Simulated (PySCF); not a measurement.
Gas-phase reaction: 4 C2H5F + C6H6 ⇌ CH2FCF3 + 3 C4H8 (isobutene)

Energies from PySCF, thermal terms from the rigid-rotor harmonic-oscillator model, ideal gas at 1 bar. † marks an energy on the PBE0/def2-TZVP geometry and frequencies; other levels use their own. CCSD(T) freezes the core. 6-31G* has spherical d functions here. All species are closed-shell singlets. B3LYP is the form with VWN-RPA correlation. CCSD(T) isn't extrapolated to the basis-set limit.

CCSD(T)/def2-SVP† gives ΔH°(298 K) = 21 kJ.

Question: What do PBE/def2-SVP, PBE/def2-TZVP†, B3LYP/6-31G* give?

Answer: PBE/def2-SVP: 39 kJ; PBE/def2-TZVP†: 67 kJ; B3LYP/6-31G*: 47 kJ. For scale, ΔH°(298 K) is 21 kJ at this level, 46 kJ at ωB97M-V/def2-TZVP†, and runs from 21 to 133 kJ over the 18 levels computed.
